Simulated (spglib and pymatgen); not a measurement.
## EuH₂: one structure

An unreduced description of a crystal follows.

```yaml
crystal:
  lattice:
    - [0.00000, 0.00000, -7.10235]
    - [-6.12157, 0.00000, 7.10235]
    - [-6.12157, 3.72590, 7.10235]
  atoms:
    - { symbol: Eu, position: [0.12986, 0.43743, 0.35539] }
    - { symbol: Eu, position: [0.61322, 0.92079, 0.85539] }
    - { symbol: Eu, position: [0.84164, 0.42079, 0.85539] }
    - { symbol: Eu, position: [0.35828, 0.93743, 0.35539] }
    - { symbol: H, position: [0.41090, 0.03517, 0.85539] }
    - { symbol: H, position: [0.77344, 0.64830, 0.85539] }
    - { symbol: H, position: [0.56060, 0.82305, 0.35539] }
    - { symbol: H, position: [0.69878, 0.32305, 0.35539] }
    - { symbol: H, position: [0.19806, 0.20992, 0.35539] }
    - { symbol: H, position: [0.83506, 0.70992, 0.35539] }
    - { symbol: H, position: [0.13644, 0.14830, 0.85539] }
    - { symbol: H, position: [0.27272, 0.53517, 0.85539] }
```

Find the space group, the conventional cell and the occupied Wyckoff positions.

Orthorhombic, point group mmm, Pearson symbol oP12; the primitive cell holds 12 atoms. Sites, in one of the equivalent choices of origin:

Space group Pnma (No. 62); a = 6.1216 Å, b = 3.7259 Å, c = 7.1023 Å, α = β = γ = 90.00°

```csv
atom,site,symmetry,x,y,z
Eu,4c,.m.,0.2417,0.2500,0.8858
H,4c,.m.,0.1439,0.7500,0.0691
H,4c,.m.,0.4692,0.2500,0.1815
```

Structure: Materials Project mp-1102496, relaxed with DFT. (spglib and pymatgen; tolerance 0.01 Å.)
